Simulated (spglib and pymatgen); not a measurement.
## TmCoSn structure problem

```
TmCoSn
1.0
    7.10765     0.00000     0.00000
    0.00000     4.48971     0.00000
    0.00000     0.00000     7.43512
Tm Co Sn
4 4 4
Direct
  0.98585   0.25000   0.79188
  0.01415   0.75000   0.20812
  0.51415   0.75000   0.29188
  0.48585   0.25000   0.70812
  0.15583   0.25000   0.43699
  0.84417   0.75000   0.56301
  0.34417   0.75000   0.93699
  0.65583   0.25000   0.06301
  0.78942   0.25000   0.39642
  0.21058   0.75000   0.60358
  0.71058   0.75000   0.89642
  0.28942   0.25000   0.10358
```

**Question.** Compute the reciprocal basis b1, b2, b3 (a_i·b_j = 2π δ_ij).

**Answer.** rows in 1/Å:
```
0.8840  0.0000  0.0000
0.0000  1.3995  0.0000
0.0000  0.0000  0.8451
```

Zone volume 1.045 Å⁻³.

**Question.** How many irreducible k-points remain of a Γ-centred 4×6×4 mesh, with time reversal?

**Answer.** 36 of 96.

Coordinates from mp-1103069 of the Materials Project (computed, not measured). (spglib and pymatgen; tolerance 0.01 Å.)
